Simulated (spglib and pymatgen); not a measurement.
Space group Pm-3m (No. 221); a = 4.036 Å, b = 4.036 Å, c = 4.036 Å, α = 90.00°, β = 90.00°, γ = 90.00°

| atom | site | symmetry | x | y | z |
|---|---|---|---|---|---|
| Sr | 1b | m-3m | 0.5000 | 0.5000 | 0.5000 |
| Cd | 1a | m-3m | 0.0000 | 0.0000 | 0.0000 |

**Question.** What layers does a cut along (001) meet, and what is the surface unit cell?

**Answer.** Surface mesh 4.036 Å × 4.036 Å, angle 90.0°, area 16.29 Å². The stacking repeats (up to a lateral shift) every 4.036 Å. Layers (atoms within 0.1 Å grouped), per mesh:

```json
[
 {"layer": "1", "height (Å)": "0.00", "atoms": "Cd", "gap to next (Å)": "2.02"},
 {"layer": "2", "height (Å)": "2.02", "atoms": "Sr", "gap to next (Å)": "2.02"}
]
```

Coordinates from mp-30496 of the Materials Project (computed, not measured). By spglib and pymatgen, symprec 0.01 Å.
